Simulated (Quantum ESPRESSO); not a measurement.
**Electric field gradients in K2NaIO (changed cell)**

```yaml
crystal:
  lattice:
    - [4.64768, 0.00000, 0.00000]
    - [0.00000, 5.48609, 0.00000]
    - [0.00000, 0.00000, 5.48609]
  atoms:
    - { symbol: Na, position: [0.50000, 0.00000, 0.00000] }
    - { symbol: K, position: [0.00000, 0.50000, 0.00000] }
    - { symbol: K, position: [0.00000, 0.00000, 0.50000] }
    - { symbol: I, position: [0.50000, 0.50000, 0.50000] }
    - { symbol: O, position: [0.00000, 0.00000, 0.00000] }
```
The cell was made here from a computed Materials Project entry: one of 3 K replaced by Na, cell and atoms relaxed (PBE without dispersion, pw.x of a modified build of Quantum ESPRESSO, symmetry kept). The parent is K3IO in Pm-3m; whether this form has been observed was not checked. The swapped cell is a model, not a known phase. Stability against distortions was not tested.

Computed: field gradients by PBE PAW (JTH datasets; density from pw.x of Quantum ESPRESSO, gradients reconstructed from it by a script), 30 Ha, k-mesh 4×4×4 through Γ.

| site | site symmetry | Vzz (10²¹ V/m²) | η_Q | ∣C_Q∣ (MHz) |
|---|---|---|---|---|
| Na (atom 1) | 4/mmm | -4.51 | 0.00 | 11.3 (²³Na) |
| K (atoms 2, 3) | mmm | -6.07 | 0.17 | 8.59 (³⁹K) |
| I (atom 4) | 4/mmm | -5.06 | 0.00 | 85.2 (¹²⁷I) |
| O (atom 5) | 4/mmm | 2.99 | 0.00 | 1.85 (¹⁷O) |

Quadrupole moments taken as inputs (sizes, barn, from the tables of PySCF and pymatgen): ²³Na 0.104, ³⁹K 0.0585, ¹²⁷I 0.696, ¹⁷O 0.0256.

Principal values are ordered |Vxx| ≤ |Vyy| ≤ |Vzz|, η = (Vxx − Vyy)/Vzz, and C_Q = eQVzz/h is given by its size. Cores are frozen. Against all-electron runs on small test molecules, this scheme's |Vzz| missed by +10 % on K, −2 to +6 % on O. Na, I had no test against all-electron runs. Spin–orbit coupling is left out, a limit on I. The structure is static (0 K, no zero-point motion).
